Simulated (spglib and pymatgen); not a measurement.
Total pair distribution g(r) of the ideal crystal, all pairs weighted alike, broadened by a Gaussian of σ = 0.08 Å:

```
r (Å) | g(r)
      2.5 |  0.00
      2.6 |  0.02
      2.7 | ### 0.34
      2.8 | ############ 1.42
      2.9 | ############ 1.53
      3.0 | #### 0.54
      3.1 | ####### 0.86
      3.2 | ##################### 2.55
      3.3 | ############################## 3.68
      3.4 | #################### 2.48
      3.5 | ########### 1.41
      3.6 | ########### 1.38
      3.7 | ######### 1.08
      3.8 | ####### 0.89
      3.9 | ###### 0.69
      4.0 | ### 0.39
      4.1 | ### 0.41
      4.2 | #### 0.48
      4.3 | #### 0.53
      4.4 | ########## 1.20
      4.5 | ################ 1.90
      4.6 | ################### 2.39
      4.7 | ############### 1.89
      4.8 | ######### 1.15
      4.9 | ### 0.41
      5.0 | # 0.13
      5.1 | # 0.14
      5.2 | ### 0.31
      5.3 | ### 0.39
      5.4 | ###### 0.78
      5.5 | ######## 0.96
      5.6 | ######### 1.10
      5.7 | ######### 1.08
      5.8 | ###### 0.79
      5.9 | ##### 0.59
      6.0 | #### 0.45
```

Pick the candidate that matches the pair distribution.
(A) Ca3AlN3, P2₁/c (No. 14), a = 6.8631 Å, b = 6.1128 Å, c = 9.7826 Å, α = γ = 90.00°, β = 93.81°
(B) Ca5(AlBi3)2, Pbam (No. 55), a = 7.5877 Å, b = 23.5803 Å, c = 4.5879 Å, α = β = γ = 90.00°
(C) Ca2AlZn16, R3m, hexagonal axes (No. 160), a = b = 8.9548 Å, c = 13.0801 Å, α = β = 90.00°, γ = 120.00°
(D) Ca3AlSb3, Pnma (No. 62), a = 12.9383 Å, b = 4.5134 Å, c = 14.3334 Å, α = β = γ = 90.00°

B, Ca5(AlBi3)2, Pbam (No. 55), a = 7.5877 Å, b = 23.5803 Å, c = 4.5879 Å, α = β = γ = 90.00°

Other candidates: Ca3AlN3, DFT-relaxed, Materials Project mp-29596; Ca2AlZn16, DFT-relaxed, Materials Project mp-1227383; Ca3AlSb3, DFT-relaxed, Materials Project mp-18300.

Structure: Materials Project mp-28088, relaxed with DFT. By spglib and pymatgen, symprec 0.01 Å.
